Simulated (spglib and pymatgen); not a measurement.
```cif
data_Ca4Lu8S16
_chemical_formula_sum 'Ca4 Lu8 S16'
_space_group_name_H-M_alt 'Pnma'
_space_group_IT_number 62
_space_group_name_Hall '-P 2ac 2n'
_cell_length_a 12.73595
_cell_length_b 3.82204
_cell_length_c 12.93144
_cell_angle_alpha 90.000
_cell_angle_beta 90.000
_cell_angle_gamma 90.000
loop_
_atom_site_label
_atom_site_type_symbol
_atom_site_symmetry_multiplicity
_atom_site_Wyckoff_symbol
_atom_site_fract_x
_atom_site_fract_y
_atom_site_fract_z
_atom_site_occupancy
Ca1 Ca 4 c 0.13173 0.25000 0.08363 1
Lu1 Lu 4 c 0.10640 0.75000 0.41681 1
Lu2 Lu 4 c 0.35279 0.25000 0.29767 1
S1 S 4 c 0.21763 0.75000 0.23897 1
S2 S 4 c 0.24092 0.25000 0.47244 1
S3 S 4 c 0.03142 0.25000 0.88058 1
S4 S 4 c 0.46580 0.25000 0.11790 1
```

**Question.** List the strongest reflections for Mo Kα radiation (λ = 0.71073 Å).

**Answer.** Simulated powder pattern, Mo Kα, λ = 0.71073 Å (kinematic, ideal powder, no thermal factors, no anomalous dispersion; the 30 strongest lines at most, above 1 %, up to 2θ = 45°):

```csv
2θ (°),d (Å),I/Imax (%),hkl
4.49,9.074,36,(101)
7.07,5.765,82,(102)
9.99,4.083,13,(103)
11.43,3.570,100,(203)
11.49,3.549,24,(302)
12.45,3.277,95,(210)
12.81,3.186,34,(112)
12.82,3.184,28,(400)
13.49,3.025,15,(303)
13.97,2.923,13,(212)
14.16,2.883,17,(204)
14.28,2.860,27,(013)
14.72,2.774,56,(311)
15.71,2.601,63,(312)
16.12,2.535,22,(105)
17.87,2.288,19,(412)
18.52,2.209,15,(305)
19.23,2.128,41,(413)
19.37,2.112,61,(115)
20.32,2.014,27,(512)
21.42,1.912,26,(315)
21.43,1.911,34,(020)
21.51,1.904,25,(603)
21.54,1.902,19,(513)
22.31,1.837,17,(611)
24.35,1.685,30,(223)
25.99,1.580,12,(801)
30.55,1.349,18,(623)
33.65,1.228,15,(914)+(717)
34.36,1.203,16,(10 1 1)+(2 1 10)
```

The structure is the DFT-relaxed one (GGA, GGA+U or r2SCAN) of Materials Project entry mp-505362. (spglib and pymatgen; tolerance 0.01 Å.)
